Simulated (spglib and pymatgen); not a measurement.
**DyEr: one structure**

A powder of DyEr is hexagonal.

Simulated powder pattern, Cu Kα, λ = 1.54184 Å (kinematic, ideal powder, no thermal factors, no anomalous dispersion; the 18 strongest lines at most, above 1 %, up to 2θ = 90°):

```tsv
2θ (°)	I/Imax (%)
28.51	24
32.32	23
32.86	100
43.64	15
50.50	20
57.99	20
59.01	3.2
61.24	23
61.57	17
67.66	2.8
68.91	4.0
75.00	3.1
80.43	7.8
81.32	2.5
83.56	14
89.07	8.4
```

Task: Index the lines and give the lattice centring and cell parameters.

Result: Centring P, a = 3.615 Å, b = 3.615 Å, c = 5.539 Å, α = 90.00°, β = 90.00°, γ = 120.00°. Lines: 28.51° (1 0 -1 0), 32.32° (0002), 32.86° (1 0 -1 1), 43.64° (1 0 -1 2), 50.50° (1 1 -2 0), 57.99° (1 0 -1 3), 59.01° (2 0 -2 0), 61.24° (1 1 -2 2), 61.57° (2 0 -2 1), 67.66° (0004), 68.91° (2 0 -2 2), 75.00° (1 0 -1 4), 80.43° (2 0 -2 3), 81.32° (2 1 -3 0), 83.56° (2 1 -3 1), 89.07° (1 1 -2 4). The structure behind the pattern has space group P-6m2 (No. 187); the lines alone need not fix it.

Coordinates from mp-1225278 of the Materials Project (computed, not measured). (spglib and pymatgen; tolerance 0.01 Å.)
